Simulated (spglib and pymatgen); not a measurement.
Space group P6₃/mmc (No. 194); a = b = 5.226 Å, c = 8.425 Å, α = β = 90.00°, γ = 120.00°

| atom | site | symmetry | x | y | z |
|---|---|---|---|---|---|
| Sc | 4f | 3m. | 0.6667 | 0.3333 | 0.0613 |
| Zn | 2a | -3m. | 0.0000 | 0.0000 | 0.0000 |
| Zn | 6h | mm2 | 0.1708 | 0.3416 | 0.2500 |

Q: Generate every atomic position in the conventional cell.

A: 12 atoms, in fractional coordinates:

```json
[
 {"atom": "Sc", "x": "0.3333", "y": "0.6667", "z": "0.5613"},
 {"atom": "Sc", "x": "0.3333", "y": "0.6667", "z": "0.9387"},
 {"atom": "Sc", "x": "0.6667", "y": "0.3333", "z": "0.0613"},
 {"atom": "Sc", "x": "0.6667", "y": "0.3333", "z": "0.4387"},
 {"atom": "Zn", "x": "0.0000", "y": "0.0000", "z": "0.0000"},
 {"atom": "Zn", "x": "0.0000", "y": "0.0000", "z": "0.5000"},
 {"atom": "Zn", "x": "0.1708", "y": "0.3416", "z": "0.2500"},
 {"atom": "Zn", "x": "0.1708", "y": "0.8292", "z": "0.2500"},
 {"atom": "Zn", "x": "0.3416", "y": "0.1708", "z": "0.7500"},
 {"atom": "Zn", "x": "0.6584", "y": "0.8292", "z": "0.2500"},
 {"atom": "Zn", "x": "0.8292", "y": "0.1708", "z": "0.7500"},
 {"atom": "Zn", "x": "0.8292", "y": "0.6584", "z": "0.7500"}
]
```

Coordinates from mp-13503 of the Materials Project (computed, not measured). Worked out with spglib and pymatgen to 0.01 Å.
